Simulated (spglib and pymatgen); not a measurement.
Space group P-1 (No. 2); a = 5.5693 Å, b = 5.8899 Å, c = 7.7681 Å, α = 110.49°, β = 96.15°, γ = 105.98°

```
atom  site  symmetry       x       y       z
----  ----  --------  ------  ------  ------
Na      1a        -1  0.0000  0.0000  0.0000
Zr      2i         1  0.5158  0.7320  0.2370
Cu      1g        -1  0.0000  0.5000  0.5000
F       2i         1  0.2486  0.8221  0.1136
F       2i         1  0.8094  0.0552  0.2822
F       2i         1  0.2408  0.5163  0.3415
F       2i         1  0.3470  0.3392  0.0239
F       2i         1  0.2220  0.3999  0.6503
F       1f        -1  0.5000  0.0000  0.5000
```

Q: Which lines does a powder of this crystal give with Cu Kα radiation (λ = 1.54184 Å)?

A: Simulated powder pattern, Cu Kα, λ = 1.54184 Å (kinematic, ideal powder, no thermal factors, no anomalous dispersion; the 30 strongest lines at most, above 1 %, up to 2θ = 90°):

```json
[
 {"2θ (°)": "16.67", "I/Imax (%)": "22", "hkl": "(0 -1 1)"},
 {"2θ (°)": "17.00", "I/Imax (%)": "19", "hkl": "(100)"},
 {"2θ (°)": "17.06", "I/Imax (%)": "11", "hkl": "(010)"},
 {"2θ (°)": "18.71", "I/Imax (%)": "11", "hkl": "(-1 0 1)"},
 {"2θ (°)": "21.69", "I/Imax (%)": "100", "hkl": "(1 -1 1)"},
 {"2θ (°)": "24.95", "I/Imax (%)": "60", "hkl": "(011)"},
 {"2θ (°)": "25.93", "I/Imax (%)": "46", "hkl": "(1 1 -1)"},
 {"2θ (°)": "27.03", "I/Imax (%)": "40", "hkl": "(-1 0 2)"},
 {"2θ (°)": "32.95", "I/Imax (%)": "7.7", "hkl": "(1 -2 0)"},
 {"2θ (°)": "33.63", "I/Imax (%)": "6.9", "hkl": "(102)"},
 {"2θ (°)": "34.92", "I/Imax (%)": "9.3", "hkl": "(0 -1 3)+(-2 1 1)"},
 {"2θ (°)": "41.50", "I/Imax (%)": "7.8", "hkl": "(021)"},
 {"2θ (°)": "43.84", "I/Imax (%)": "21", "hkl": "(120)"},
 {"2θ (°)": "44.21", "I/Imax (%)": "27", "hkl": "(2 -2 2)"},
 {"2θ (°)": "45.61", "I/Imax (%)": "5.6", "hkl": "(-2 0 3)"},
 {"2θ (°)": "45.93", "I/Imax (%)": "18", "hkl": "(-1 1 3)"},
 {"2θ (°)": "47.67", "I/Imax (%)": "17", "hkl": "(2 1 -3)"},
 {"2θ (°)": "48.92", "I/Imax (%)": "7.1", "hkl": "(0 -3 1)"},
 {"2θ (°)": "50.95", "I/Imax (%)": "6.4", "hkl": "(2 -3 1)"},
 {"2θ (°)": "51.10", "I/Imax (%)": "7.3", "hkl": "(-2 2 2)"},
 {"2θ (°)": "51.19", "I/Imax (%)": "8.0", "hkl": "(022)"},
 {"2θ (°)": "51.49", "I/Imax (%)": "6.6", "hkl": "(1 -3 3)"},
 {"2θ (°)": "51.58", "I/Imax (%)": "5.3", "hkl": "(004)"},
 {"2θ (°)": "51.91", "I/Imax (%)": "7.5", "hkl": "(2 -1 3)"},
 {"2θ (°)": "52.45", "I/Imax (%)": "6.7", "hkl": "(3 -1 1)"},
 {"2θ (°)": "52.59", "I/Imax (%)": "7.8", "hkl": "(1 -2 4)+(1 -1 4)"},
 {"2θ (°)": "52.70", "I/Imax (%)": "5.4", "hkl": "(1 2 -4)"},
 {"2θ (°)": "53.18", "I/Imax (%)": "5.7", "hkl": "(-3 0 2)"},
 {"2θ (°)": "53.32", "I/Imax (%)": "11", "hkl": "(2 2 -2)"},
 {"2θ (°)": "63.18", "I/Imax (%)": "5.7", "hkl": "(1 -4 2)"}
]
```

Structure: Materials Project mp-559126, relaxed with DFT. Worked out with spglib and pymatgen to 0.01 Å.
